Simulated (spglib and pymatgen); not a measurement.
This cell was written in a non-standard basis with a shifted origin.

```
CELL_PARAMETERS angstrom
     -3.82353     4.03097     0.18605
     -6.64226     1.41107    -0.97891
     -0.75706    -0.89560     3.84591
ATOMIC_POSITIONS crystal
  C  0.85117 0.95618 0.14553
  Cr 0.35117 0.45618 0.14553
  Cr 0.85117 0.95618 0.64553
  La 0.35117 0.95618 0.14553
  Si 0.07587 0.45618 0.64553
  Si 0.62647 0.45618 0.64553
```

Task: Reduce this cell to its standard setting and name the space group.

Result: Tetragonal, point group 4/mmm, Pearson symbol tP6; the primitive cell holds 6 atoms. Sites, in one of the equivalent choices of origin:

Space group P4/mmm (No. 123); a = 4.021 Å, b = 4.021 Å, c = 5.559 Å, α = 90.00°, β = 90.00°, γ = 90.00°

```json
[
 {"atom": "La", "site": "1a", "symmetry": "4/mmm", "x": "0.0000", "y": "0.0000", "z": "0.0000"},
 {"atom": "Cr", "site": "2e", "symmetry": "mmm.", "x": "0.0000", "y": "0.5000", "z": "0.5000"},
 {"atom": "Si", "site": "2h", "symmetry": "4mm", "x": "0.5000", "y": "0.5000", "z": "0.2247"},
 {"atom": "C", "site": "1b", "symmetry": "4/mmm", "x": "0.0000", "y": "0.0000", "z": "0.5000"}
]
```

Structure: Materials Project mp-604153, relaxed with DFT. By spglib and pymatgen, symprec 0.01 Å.
